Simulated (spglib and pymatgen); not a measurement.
# Sm(GeIr)2: a form to analyse

```
CELL_PARAMETERS angstrom
      4.24442     0.00000     0.00000
      0.00000     4.24442     0.00000
      0.00000     0.00000    10.03157
ATOMIC_POSITIONS crystal
  Sm 0.00000 0.50000 0.25539
  Sm 0.50000 0.00000 0.74461
  Ge 0.00000 0.00000 0.50000
  Ge 0.50000 0.50000 0.50000
  Ge 0.00000 0.50000 0.86850
  Ge 0.50000 0.00000 0.13150
  Ir 0.00000 0.00000 0.00000
  Ir 0.50000 0.50000 0.00000
  Ir 0.00000 0.50000 0.62756
  Ir 0.50000 0.00000 0.37244
```

Task: Give the reciprocal lattice vectors (with 2π) and the volume of the Brillouin zone.

Result: rows in 1/Å:
```
1.4803  0.0000  0.0000
0.0000  1.4803  0.0000
0.0000  0.0000  0.6263
```

Zone volume 1.373 Å⁻³.

Task: How many irreducible k-points remain of a Γ-centred 8×8×4 mesh, with time reversal?

Result: 45 of 256.

Structure: Materials Project mp-1079613, relaxed with DFT. By spglib and pymatgen, symprec 0.01 Å.
